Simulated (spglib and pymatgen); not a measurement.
**PmMg in Pm-3m**

Space group Pm-3m (No. 221); a = 3.869 Å, b = 3.869 Å, c = 3.869 Å, α = 90.00°, β = 90.00°, γ = 90.00°

| atom | site | symmetry | x | y | z |
|---|---|---|---|---|---|
| Pm | 1b | m-3m | 0.5000 | 0.5000 | 0.5000 |
| Mg | 1a | m-3m | 0.0000 | 0.0000 | 0.0000 |

**Question.** Decompose the zone-centre vibrations into irreducible representations and say which are IR or Raman active.

**Answer.** Point group m-3m, 2 atoms in the primitive cell, 6 modes. Γ = 2T1u. Acoustic: T1u. IR active: T1u. Raman active: none. Silent: none. (Labels as in phonopy's character tables, standard setting.)

**Question.** State what symmetry allows for the dielectric, piezoelectric and elastic tensors.

**Answer.** 
| Quantity | Value |
|---|---|
| Point group | m-3m |
| Centre of inversion | yes |
| Chiral (Sohncke) group | no |
| Spontaneous polarisation | forbidden |
| Dielectric tensor | 1 independent; non-zero ε11, ε22, ε33 |
| Piezoelectric tensor | all zero |
| Elastic tensor | 3 independent; non-zero C11, C12, C13, C22, C23, C33, C44, C55, C66 |

(Cartesian frame: a along x, b in the xy plane; Voigt indices.)

Coordinates from mp-569593 of the Materials Project (computed, not measured). Analysis: spglib and pymatgen, 0.01 Å.
